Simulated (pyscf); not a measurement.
H₂N–GeH₃ + H₂B–NH₂ → H₂B–NH–GeH₃ + ammonia (NH₃), a four-centre exchange (singlet surface; H–N, B–N broken, B–N, H–N formed). PySCF, gas phase, ωB97X-D3(BJ)/def2-SVP geometries. Energies in kJ/mol from the separated reactants.

AM1 to PM7: differences of heats of formation from MOPAC, which are fitted to 298 K values and so differ in kind from electronic energies by zero-point and thermal terms. 

Quick PM3 single points give ΔE‡ = 26.6 kJ/mol and ΔE = -1.0 kJ/mol. What does ωB97M-D3(BJ)/def2-TZVP give, and how far is the quick result from it?

ωB97M-D3(BJ)/def2-TZVP gives ΔE‡ = 52.8 kJ/mol and ΔE = -0.2 kJ/mol. PM3 lies 26.3 kJ/mol under it in the barrier and 0.7 kJ/mol under it in the reaction energy, so on this step it does not hold to within 12.6 kJ/mol. ωB97M-D3(BJ)/def2-TZVP has limits of its own. On the reactant side the descent ends in an adduct with a B–N contact, 25.4 kJ/mol under the separated species and 74.4 kJ/mol under the saddle at ωB97X-D3(BJ)/def2-TZVP. On the product side the descent ends in an adduct with a B–N contact, 32.1 kJ/mol under the separated species and 84.3 kJ/mol under the saddle at ωB97X-D3(BJ)/def2-TZVP. What is counted as formed (B–N) is already present as a longer contact in the reactant adduct; forming that adduct is a step of its own. What is counted as broken (B–N) persists as a longer contact in the product adduct; parting that adduct is a step of its own. This is the saddle that the search found; another between the same sides may lie lower. In the def2 sets elements up to Kr have no core potential.
